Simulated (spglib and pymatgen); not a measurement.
CsPbF$_{3}$ structure problem

CsPbF3: trigonal, a = 6.8940 Å, b = 6.8940 Å, c = 16.0371 Å, α = 90.00°, β = 90.00°, γ = 120.00°.

Question: Give the spacings of the planes (-2 3 0) and (3 0 -1) and the angle between them.

Answer: d(-2 3 0) = 2.257 Å, d(3 0 -1) = 1.975 Å, angle between normals 100.8°; both lie in the zone [-3 -2 -9].

Question: Give the spacings of the planes (210) and (1 3 -1) and the angle between them.

Answer: d(210) = 2.257 Å, d(1 3 -1) = 1.647 Å, angle between normals 27.6°; both lie in the zone [-1 2 5].

Question: Give the spacings of the planes (0 3 -2) and (1 3 -2) and the angle between them.

Answer: d(0 3 -2) = 1.932 Å, d(1 3 -2) = 1.622 Å, angle between normals 13.7°; both lie in the zone [0 -2 -3].

The structure is the DFT-relaxed one (GGA, GGA+U or r2SCAN) of Materials Project entry mp-20282. (spglib and pymatgen; tolerance 0.01 Å.)
